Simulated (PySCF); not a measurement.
Donors bound to Ga(CH3)3. Gas-phase values, no solvent. One relaxed conformer stands for each flexible species; it need not be the lowest. Strings in code marks are SMILES.

Computed with B3LYP-D3(BJ)/def2-TZVP // PBE0-D3(BJ)/def2-SVP (PySCF). All candidates: neutral, multiplicity 1. B3LYP has the VWN-RPA correlation part, as in Gaussian. Delta-SCF ions had no search for a lower state. 

The dipole moment comes out as 7.10 D, the vertical ionisation energy (Delta-SCF) comes out as 8.34 eV and the HOMO–LUMO gap comes out as 5.71 eV.

### Question
Which member has these values?
A. `CC#N`
B. [Ga(CH3)3(CH3CN)]
C. [Ga(CH3)3(CO)]
D. [Ga(CH3)3(NH3)]

### Answer
B, [Ga(CH3)3(CH3CN)]. The others give [Ga(CH3)3(CO)]: 1.41 D, 9.13 eV, 5.07 eV; `CC#N`: 4.01 D, 12.19 eV, 9.63 eV; [Ga(CH3)3(NH3)]: 4.50 D, 8.59 eV, 6.12 eV
